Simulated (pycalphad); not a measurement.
## Effect of Cu content in Mg-Cu-Zn

Source of the numbers: pycalphad with the COST 507 light-alloy database (1999); pressure 1 atm. The database dates from 1999; later assessments differ in places, in temperatures and in the compounds included. Amounts are mole fractions of atoms.

### Question
One of these alloys has its liquidus at 602 °C, its solidus at 437 °C, and holds hcp 0.92, LAVES_C15 0.07, LAVES_C36 0.01 at 157 °C. Which?
A) Mg-8.077Cu-9.934Zn (wt.%)
B) Mg-4.142Cu-10.19Zn (wt.%)
C) Mg-6.134Cu-10.06Zn (wt.%)

### Answer
B, Mg-4.142Cu-10.19Zn (wt.%). The others: Mg-6.134Cu-10.06Zn (wt.%), liquidus 594, solidus 448; Mg-8.077Cu-9.934Zn (wt.%), liquidus 587, solidus 446

Database names, with the compositions (at.%) that they take in these runs: LAVES_C15: Zn 34-45 Mg 33 Cu 22-33; LAVES_C36: Zn 50 Mg 33 Cu 16.
